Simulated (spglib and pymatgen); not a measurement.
DyRe2 structure problem

Space group P6₃/mmc (No. 194); a = b = 5.4075 Å, c = 8.7973 Å, α = β = 90.00°, γ = 120.00°

```
atom  site  symmetry       x       y       z
----  ----  --------  ------  ------  ------
Dy      4f       3m.  0.3333  0.6667  0.0624
Re      2a      -3m.  0.0000  0.0000  0.0000
Re      6h       mm2  0.3416  0.1708  0.2500
```

**Question.** Which lines does a powder of this crystal give with Cu Kα radiation (λ = 1.54184 Å)?

**Answer.** Simulated powder pattern, Cu Kα, λ = 1.54184 Å (kinematic, ideal powder, no thermal factors, no anomalous dispersion; the 30 strongest lines at most, above 1 %, up to 2θ = 90°):

| 2θ (°) | d (Å) | I/Imax (%) | hkl |
|---|---|---|---|
| 18.95 | 4.683 | 8.4 | (1 0 -1 0) |
| 20.19 | 4.399 | 4.9 | (0002) |
| 21.50 | 4.134 | 5.1 | (1 0 -1 1) |
| 33.13 | 2.704 | 23 | (1 1 -2 0) |
| 36.14 | 2.485 | 63 | (1 0 -1 3) |
| 38.45 | 2.342 | 9.4 | (2 0 -2 0) |
| 39.11 | 2.303 | 100 | (1 1 -2 2) |
| 39.84 | 2.263 | 92 | (2 0 -2 1) |
| 41.04 | 2.199 | 23 | (0004) |
| 43.80 | 2.067 | 25 | (2 0 -2 2) |
| 45.57 | 1.991 | 13 | (1 0 -1 4) |
| 49.84 | 1.830 | 7.2 | (2 0 -2 3) |
| 51.64 | 1.770 | 2.9 | (2 1 -3 0) |
| 59.19 | 1.561 | 4.3 | (3 0 -3 0) |
| 61.16 | 1.515 | 24 | (2 1 -3 3) |
| 63.21 | 1.471 | 25 | (3 0 -3 2) |
| 63.44 | 1.466 | 4.1 | (0006) |
| 66.47 | 1.407 | 33 | (2 0 -2 5) |
| 66.87 | 1.399 | 2.9 | (1 0 -1 6) |
| 67.98 | 1.379 | 11 | (2 1 -3 4) |
| 69.54 | 1.352 | 30 | (2 2 -4 0) |
| 76.69 | 1.243 | 14 | (2 0 -2 6) |
| 78.86 | 1.214 | 2.9 | (1 0 -1 7) |
| 80.96 | 1.188 | 13 | (3 1 -4 3) |
| 83.25 | 1.161 | 11 | (4 0 -4 1) |
| 84.04 | 1.152 | 18 | (2 2 -4 4) |
| 85.91 | 1.131 | 3.9 | (4 0 -4 2) |
| 86.12 | 1.129 | 1.8 | (2 1 -3 6) |
| 87.15 | 1.118 | 4.2 | (3 1 -4 4) |
| 88.24 | 1.107 | 4.3 | (2 0 -2 7) |

The structure is the DFT-relaxed one (GGA, GGA+U or r2SCAN) of Materials Project entry mp-1102210. Worked out with spglib and pymatgen to 0.01 Å.
